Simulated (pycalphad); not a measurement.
An equivalent pycalphad script:

```python
from pycalphad import Database, equilibrium, calculate, variables as v
import numpy as np
db = Database('COST507.tdb')
comps = ['TA', 'AL', 'VA']
phases = ['AL3M_D022', 'AL3TA2_H', 'AL3TA2_L', 'BCC_A2', 'FCC_A1', 'LIQUID', 'SIGMA']
eq = equilibrium(db, comps, phases, {v.X('AL'): 0.003, v.T: np.arange(3050, 499, -50), v.P: 101325, v.N: 1}, output=['HM', 'SM'])
```

All values are pycalphad results on the COST 507 light-alloy database (1999) (1 atm), not direct measurements. No gas phase is included, though pure Al would boil below 3050 K. The data set is of 1999 and partly superseded. Phase fractions are per mole of atoms.

Results at three of the temperatures:

```
T = 2100.00 K, P = 101325 Pa, N = 1 mol of atoms
G = -149084 J/mol, H = 51083 J/mol, S = 95.32 J/(mol K)  (SER reference)
chemical potentials (J/mol): Ta -148832, Al -232890
phase             fraction      x(Ta)      x(Al)
BCC_A2              1.0000     0.9970     0.0030
```

```
T = 1850.00 K, P = 101325 Pa, N = 1 mol of atoms
G = -125736 J/mol, H = 43363 J/mol, S = 91.40 J/(mol K)  (SER reference)
chemical potentials (J/mol): Ta -125494, Al -206078
phase             fraction      x(Ta)      x(Al)
BCC_A2              1.0000     0.9970     0.0030
```

```
T = 1600.00 K, P = 101325 Pa, N = 1 mol of atoms
G = -103417 J/mol, H = 35878 J/mol, S = 87.06 J/(mol K)  (SER reference)
chemical potentials (J/mol): Ta -103186, Al -180341
phase             fraction      x(Ta)      x(Al)
BCC_A2              1.0000     0.9970     0.0030
```

Changes of the phase set, refined by bisection:

| T (K) | phases above | phases below |
|---|---|---|
| 670.5 | bcc | bcc + SIGMA |

Database names, with the compositions (at.%) that they take in these runs: SIGMA: Ta 73 Al 27. BCC_A2 is bcc.
